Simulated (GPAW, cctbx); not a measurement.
## MgZn3S4: deformation density and structure factors from DFT

Question: by how much does bonding change the structure factors of MgZn3S4?

The cell is our own: ordered zincblende alloy in the eight-atom cube, 1 of 4 Zn sites given to Mg. All numbers below are calculated.

### 1. Find the equilibrium geometry

The density hangs on the geometry, so cell and atoms are relaxed first, with the symmetry held. The cutoff is set higher than for the density because stress converges slowly with plane waves.

Settings: GPAW 26.7.0, PBE, 650 eV, 4×4×4 k-points, Fermi–Dirac width 0.02 eV, BFGS to 0.02 eV/Å.

```text
cell
1.0
     5.512500000    0.000000000    0.000000000
     0.000000000    5.512500000    0.000000000
     0.000000000    0.000000000    5.512500000
Mg S Zn
1 4 3
Direct
0.000000000 0.000000000 0.000000000
0.250000000 0.250000000 0.250000000
0.250000000 0.750000000 0.750000000
0.750000000 0.250000000 0.750000000
0.750000000 0.750000000 0.250000000
0.000000000 0.500000000 0.500000000
0.500000000 0.000000000 0.500000000
0.500000000 0.500000000 0.000000000
```

```console
$ OMP_NUM_THREADS=1 mpirun -n 4 gpaw python run.py > gpaw.log
```

```text
BFGS:    0      -29.223864        0.640723
BFGS:    1      -29.245320        0.531340
BFGS:    2      -29.294322        0.025776
BFGS:    3      -29.294462        0.017304
cell  5.5112 5.5112 5.5112  90.00 90.00 90.00
volume 167.398 A^3, largest force 0.000 eV/A, largest stress 0.13 GPa
```

After 3 steps the volume has changed by -0.1 % and the energy by -0.071 eV; the largest stress left is 0.13 GPa. It took 7.6 min on 4 cores of Arm Neoverse N1 (shared host), peak memory 1.1 GiB.

Relaxed structure: P-43m (no. 215), a = 5.5112 Å, b = 5.5112 Å, c = 5.5112 Å, α = 90.00°, β = 90.00°, γ = 90.00°.

```
atom  mult.       x       y       z
 Zn1      3       0     1/2     1/2
  S1      4  0.2559  0.2559  0.2559
 Mg1      1       0       0       0
```

### 2. Density and charge transfer

X-rays see the whole electron density, so the PAW density is rebuilt with its core regions. Subtracting spherical free atoms from the same code cancels the cores and leaves the deformation density Δρ, the part due to bonding.

Settings: PBE, 600 eV, 4×4×4 k-points, Fermi–Dirac width 0.02 eV; primitive cell of 8 atoms.

```console
$ OMP_NUM_THREADS=1 mpirun -n 4 gpaw python run.py > gpaw.log
```

```text
|iter:   1|       0s |  -30.719312 | +0.62 |       |
|iter:   2|       4s |  -30.493278 | -0.29 | -1.14 |
|iter:   3|       7s |  -29.268770 | -0.71 | -1.19 |
...
|iter:  17|      35s |  -29.288200c| -6.95 | -6.96c|
|iter:  18|      36s |  -29.288200c| -7.27 | -6.67c|
|iter:  19|      37s |  -29.288200c| -7.50c| -7.31c|
```

```text
grid (64, 64, 64)  electrons 166.000  moved by bonding 1.814 e
deformation density beyond 0.5 A of the nuclei: max 0.159, min -0.078 e/A^3
atom        x       y       z   Voronoi charge  moment
Zn1    0.0000  0.5000  0.5000      0.310       0.00
Zn2    0.5000  0.0000  0.5000      0.310       0.00
Zn3    0.5000  0.5000  0.0000      0.310       0.00
S 4    0.2559  0.2559  0.2559     -0.314       0.00
S 5    0.2559  0.7441  0.7441     -0.314       0.00
S 6    0.7441  0.2559  0.7441     -0.314       0.00
S 7    0.7441  0.7441  0.2559     -0.314       0.00
Mg8    0.0000  0.0000  0.0000      0.324       0.00
mean inner potential of superposed free atoms 12.357 V
total magnetic moment 0.000 muB
```

Deformation density in a plane through the shortest contact of the Zn atom at the origin, in 0.01 e/Å³ (clipped at ±99); x from -1.6 to 4.0 Å, y from 2.4 down to -2.4 Å:

```text
 15  10   .   .  -3   0   0  -1  -1  -1  -1  -1  -1  -1  -1  -1
 13   7   .   .   0   1   0  -1  -1  -1  -1  -1  -1  -1  -1  -1
  6   4   4  10   9   4   0  -1  -1  -1   0   0   0  -1  -1  -1
  2   4   7  11   8   2  -1  -1   0   0   0   1   2   1   0  -1
  0   1   1  -1  -5  -6  -4   0   3   2  -1   1   3   2   0  -1
 -1  -2  -5  -6   .  -3  -7   2   8   5  -5   .  -2   0   0  -1
 -2  -3  -5  -3   .   .  -8   3  12   8   .   .  -7  -2   0  -1
 -1  -2  -5  -6   .  -3  -6   2   8   5  -1   .   6   3   1  -1
 -1  -1  -2  -5  -6  -5  -4   0   3   4   8  15  14   6   1  -1
 -1  -1  -1  -2  -3  -3  -2  -1   1   2   6   9   8   3  -1  -2
 -1  -1  -1  -1  -1  -2  -1  -1  -1  -1   0   0   0  -2  -4  -2
 -1  -1  -1  -1  -1  -1  -1  -1  -2  -3  -5  -4   .   .   0  -1
 -1  -1  -1  -1  -1  -1  -1  -1  -2  -4  -5  -3   .   .   0   1
```

Atoms in or within 0.15 Å of the plane: Zn (0.0, 0.0), S (2.4, 0.0), S (-0.7, 2.3), Mg (3.1, -2.3) Å. Dots mark points within about 0.45 Å of a nucleus; large values next to them are atomic features.

S gains most (-0.31 e) and Mg loses most (+0.32 e), as electronegativity suggests. Such charges fall far short of formal ones, since overlapping free atoms already put density on their neighbours. Along the shortest contact from the Zn atom at the map's origin, Zn–S at 2.37 Å, Δρ is +0.09 e/Å³ at the midpoint and highest, +0.12, 1.47 Å from Zn (points within 0.5 Å of a nucleus left out): a bond charge, the mark of covalency, pulled towards S. At the midpoints of other shortest contacts it is +0.10 (S–Mg, 2.44 Å) e/Å³. Point values carry grid noise of about 0.01 e/Å³. The run needed 19 iterations, 67 s.

### 3. Structure factors

The Fourier components of Δρ, added to those of the free atoms, give the static X-ray structure factors; the Mott–Bethe relation turns them into the Fourier components V of the potential that fast electrons feel.

```text
static structure factors of the conventional cell: F in electrons, V (Mott-Bethe) in volts
   h  k  l      d  |F| table  |F| free   |F| DFT   change   |V| free  |V| DFT  change %
   0  1  0  5.5112    19.706    19.692    19.674   -0.018     0.552    0.567      2.7
   0  1  1  3.8970    16.952    16.933    16.848   -0.085     0.408    0.443      8.7
   1  1  1  3.1819    99.954    99.954   100.185    0.231     5.800    5.683     -2.0
   0  2  0  2.7556    37.491    37.274    36.548   -0.726     0.187    0.338     80.7
   0  2  1  2.4647    13.858    13.787    13.771   -0.016     0.310    0.313      0.9
   1  2  1  2.2499    15.413    15.330    15.308   -0.021     0.480    0.487      1.3
   0  2  2  1.9485   113.716   113.365   113.138   -0.227     5.436    5.460      0.4
   1  2  2  1.8371    15.300    15.189    15.129   -0.060     0.477    0.482      1.2
   0  3  0  1.8371     9.718     9.597     9.632    0.035     0.125    0.121     -2.6
   0  3  1  1.7428    13.727    13.613    13.637    0.024     0.386    0.384     -0.5
   1  3  1  1.6617    78.221    77.855    77.557   -0.297     3.250    3.276      0.8
   2  2  2  1.5909    32.941    32.471    32.819    0.348     0.419    0.398     -5.1
   0  3  2  1.5285    16.499    16.405    16.369   -0.036     0.552    0.554      0.4
   1  3  2  1.4729    12.541    12.453    12.414   -0.039     0.354    0.356      0.7
```

The largest X-ray change is -0.73 e on 020, 1.9 % of |F|. For electrons V goes as (Z − F)/g², so a change of F counts against Z − F, which is small at low angle and wherever the atoms' terms cancel: |V| of 020 moves by +80.7 % (0.19 to 0.34 V) against -1.9 % in |F|. The last three rows still change by up to 0.35 e; the table stops while the angles are still low. The tabulated Hartree–Fock atoms differ from the free DFT atoms by up to 0.47 e, so the choice of reference atom matters too.

### 4. Answer

Bonding moves 1.81 e in the primitive cell of MgZn3S4 and changes the structure factors of the conventional cell in the table above by at most 0.73 e (020, 1.9 %). The shortest bond, Zn–S, has Δρ = +0.09 e/Å³ at its midpoint, a covalent bond charge. Limits: static density, frozen cores, no spin–orbit coupling.

[Outputs are excerpts: Python notices, other lines and further rows are left out; steps that failed or that the build refused (PBEsol, TPSS) are not shown.]

[Logs are printed without paths, hosts, clocks, repeated set-up lines and the standing remarks that a program may print on its own settings, such as how far it seeks lower states.]
